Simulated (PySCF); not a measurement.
## Worked example: refractive index and permittivity of the vapour

ethyl acetate (C₄H₈O₂), SMILES C(OC(=O)C)C.

The structure is a stationary point at r2SCAN-D4/def2-SVP. The values are those of a single conformer.

CAM-B3LYP/def2-TZVP (PySCF) gives a mean static polarisability of 55.2 bohr³ and a dipole moment of 1.87 D. Take an ideal gas at 298.15 K and 0.01 bar, whether or not the substance is that volatile.

Work out n − 1 in the optical limit and the static ε − 1.


Polarisability volume α' = 55.2 × 0.148185 = 8.18 Å³. Number density N = p/kT = 2.43e-7 Å⁻³.
Dilute limit of Lorentz–Lorenz: n − 1 = 2π N α' = 1.2e-5.
Orientation term of Debye: μ²/(3kT) = 8.098 Å³ × μ²(D²) = 28.32 Å³.
ε − 1 = 4π N (α' + μ²/3kT) = 0.00011. Orientation of the dipole supplies 78 % of the static response; it can't follow optical fields. Vibrational polarisation and dispersion are left out.
